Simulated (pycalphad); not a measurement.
Source of the numbers: pycalphad with the COST 507 light-alloy database (1999); pressure 1 atm. The data set is of 1999 and partly superseded. Phase fractions are per mole of atoms.

**Question.** Compare equilibrium and Scheil-Gulliver solidification of Al-9.85Sn-3.13Zn (at.%).

**Answer.** Both start at the liquidus, 879 K. In full equilibrium the last liquid goes at 481 K (range 398 K), and at 480 K the alloy holds fcc + bct (Sn). With no diffusion in the solid (Scheil-Gulliver, steps of 2 K) the liquid lasts to an invariant point at 471 K (range 408 K), where the last 0.11 of it freezes; the solid then holds fcc 0.88, bct (Sn) 0.10, hcp (Zn) 0.02.

```csv
"last step ahead of the change, T (K)",liquid left there,liquid composition there (at.%),solids forming below it
879,1.00,"9.8 Sn, 3.1 Zn",fcc
482,0.12,"83.5 Sn, 15.1 Zn",fcc + hcp (Zn)
471,0.11,"85.4 Sn, 13.4 Zn",bct (Sn) + fcc + hcp (Zn)
```
Solids once formed stay as they are in this model, so peritectic reactions do not proceed; the changes are located to one step.
